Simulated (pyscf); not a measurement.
Thermochemistry of product channels of H₂P–InH₂ + water (H₂O) on the singlet surface, in kJ/mol, from ωB97M-D3(BJ)/def2-TZVP energies (ideal gas, 1 atm, RRHO with modes under 100 cm⁻¹ raised to 100, one conformer, R ln 2 for rigid chiral ones). Optimised with ωB97X-D3(BJ)/def2-SVP in PySCF.

```
products                       ΔE  ΔH(298 K)  ΔG(900 K)  ΔG(1200 K)
--------------------------  -----  ---------  ---------  ----------
HO–InH–PH₂ + hydrogen (H₂)  -16.9      -25.4       -9.1        -6.7
PH₃ + HO–InH₂                +9.8       +4.0       +9.3       +11.5
```

These are energies of the channels, which say nothing of barriers. Elements past Kr carry the def2 core potentials, without spin-orbit coupling.
